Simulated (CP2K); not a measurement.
Two runs for the S L₂,₃ edge of 3-mercaptopyrrole. Run A: CP2K XAS_TDP, all-electron GAPW, PBEh(45%), aug-cc-pVDZ, TDA, ZORA, spin–orbit coupling. Run B differs in one setting.

First lines with a strength over 0.0003. A:

```
                  atom  energy (eV)  states  strength, one atom
S1 (bonded to C and H)       163.59       1              0.0018
                             163.86       1              0.0013
                             164.62       2              0.0004
                             164.68       1              0.0005
                             164.70       1              0.0011
```

B:

```
                  atom  energy (eV)  states  strength, one atom
S1 (bonded to C and H)       154.77       2              0.0013
                             154.95       3              0.0010
                             155.43       4              0.0008
                             155.54       1              0.0011
                             155.62       3              0.0006
```

Q: Which was it: the basis, GW2X switched on, the functional?

The functional (functional from PBEh(45%) to PBE; the lines alone don't name the new value). A functional moves all lines by electronvolts and changes their spacings and strengths. The lowest line over the strength cut lies at 154.77 eV, against 163.59 eV (PBEh(45%), aug-cc-pVDZ).

Measured cost of this study's runs, whether or not they are used above (CP2K, core-level spectrum, C4H5NS, 11 atoms, basis aug-cc-pVDZ), all on 2 threads of Arm Neoverse V2, shared host:

| level | wall time |
| --- | --- |
| PBEh(45%), all-electron | 83 s |
| PBE, all-electron | 62 s |

[Banner, clock and machine lines of the logs are left out without a mark of their own.]

[Logs are printed without paths, hosts, clocks, repeated set-up lines and the standing remarks that a program may print on its own settings, such as how far it seeks lower states.]

[Hosts, paths, dates, database ids (printed as entryN), source tags and the programs' standing remarks are cut or masked in the printed files.]
